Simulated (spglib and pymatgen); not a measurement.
```cif
data_Ga12Pd4Sr4
_chemical_formula_sum 'Sr4 Ga12 Pd4'
_space_group_name_H-M_alt 'Cmcm'
_space_group_IT_number 63
_space_group_name_Hall '-C 2c 2'
_cell_length_a 6.43703
_cell_length_b 10.41377
_cell_length_c 6.01136
_cell_angle_alpha 90.000
_cell_angle_beta 90.000
_cell_angle_gamma 90.000
loop_
_space_group_symop_operation_xyz
  'x, y, z'
  '-x, -y, -z'
  '-x, -y, z+1/2'
  'x, y, -z+1/2'
  'x, -y, -z'
  '-x, y, z'
  '-x, y, -z+1/2'
  'x, -y, z+1/2'
  'x+1/2, y+1/2, z'
  '-x+1/2, -y+1/2, -z'
  '-x+1/2, -y+1/2, z+1/2'
  'x+1/2, y+1/2, -z+1/2'
  'x+1/2, -y+1/2, -z'
  '-x+1/2, y+1/2, z'
  '-x+1/2, y+1/2, -z+1/2'
  'x+1/2, -y+1/2, z+1/2'
loop_
_atom_site_label
_atom_site_type_symbol
_atom_site_symmetry_multiplicity
_atom_site_Wyckoff_symbol
_atom_site_fract_x
_atom_site_fract_y
_atom_site_fract_z
_atom_site_occupancy
Sr1 Sr 4 c 0.00000 0.23515 0.25000 1
Ga1 Ga 4 c 0.00000 0.66067 0.25000 1
Ga2 Ga 8 e 0.28101 0.00000 0.00000 1
Pd1 Pd 4 c 0.00000 0.09784 0.75000 1
```

Describe the stacking of atomic layers parallel to (001) and the surface mesh of an ideal cut.

Surface mesh 6.121 Å × 6.121 Å, angle 116.6°, area 33.52 Å². The stacking repeats (up to a lateral shift) every 6.011 Å. Layers (atoms within 0.1 Å grouped), per mesh:

| layer | height (Å) | atoms | gap to next (Å) |
|---|---|---|---|
| 1 | 0.00 | Ga2 | 1.50 |
| 2 | 1.50 | Ga Pd Sr | 1.50 |
| 3 | 3.01 | Ga2 | 1.50 |
| 4 | 4.51 | Ga Pd Sr | 1.50 |

Coordinates from mp-1080133 of the Materials Project (computed, not measured). By spglib and pymatgen, symprec 0.01 Å.
